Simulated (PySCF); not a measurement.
SiH2I2, SMILES I[SiH2]I.

The structure is a stationary point at PBE0-D3(BJ)/def2-SVP. The isomer is the one that the SMILES or the coordinates give; other isomers of the formula were not compared. The def2 effective core potentials stand for the cores of I; spin–orbit coupling is left out.

Level of theory: M06-2X/def2-TZVPD (PySCF).

Gas-phase values at a fixed geometry.

Task: Estimate the frontier levels, gap, dipole moment and polarisability. (Estimate from the structure and the level; the computed values follow.)

Result: 
The highest occupied level is -8.86 eV. The lowest empty level comes out as -0.90 eV, the orbital gap is 7.95 eV and the dipole moment comes out as 0.99 D. The quadrupole, principal values (traceless, Buckingham form, about the centre of nuclear charge) is -1.59, -1.22, 2.81 D·Å and the mean static polarisability comes out as 96.9 bohr³ (14.36 Å³). The polarisability, principal values comes out as 76.4, 87.7, 126.6 bohr³.
